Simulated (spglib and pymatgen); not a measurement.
CrSb2: one structure

An unreduced description of a crystal follows.

```yaml
crystal:
  lattice:
    - [-5.31134, 3.26781, -7.57194]
    - [2.34250, -1.92986, 8.67168]
    - [0.64445, 5.17861, -4.56063]
  atoms:
    - { symbol: Cr, position: [0.20141, 0.56446, 0.51814] }
    - { symbol: Cr, position: [0.70141, 0.56446, 0.51814] }
    - { symbol: Sb, position: [0.20141, 0.74189, 0.05956] }
    - { symbol: Sb, position: [0.70141, 0.38703, 0.70470] }
    - { symbol: Sb, position: [0.70141, 0.74189, 0.33158] }
    - { symbol: Sb, position: [0.20141, 0.38703, 0.97672] }
```

Task: Reduce this cell to its standard setting and name the space group.

Result: Orthorhombic, point group mmm, Pearson symbol oP6; the primitive cell holds 6 atoms. Sites, in one of the equivalent choices of origin:

Space group Pnnm (No. 58); a = 6.0313 Å, b = 6.9306 Å, c = 3.4371 Å, α = 90.00°, β = 90.00°, γ = 90.00°

| atom | site | symmetry | x | y | z |
|---|---|---|---|---|---|
| Cr | 2a | ..2/m | 0.0000 | 0.0000 | 0.0000 |
| Sb | 4g | ..m | 0.1774 | 0.3640 | 0.0000 |

Coordinates from mp-22498 of the Materials Project (computed, not measured). Analysis: spglib and pymatgen, 0.01 Å.
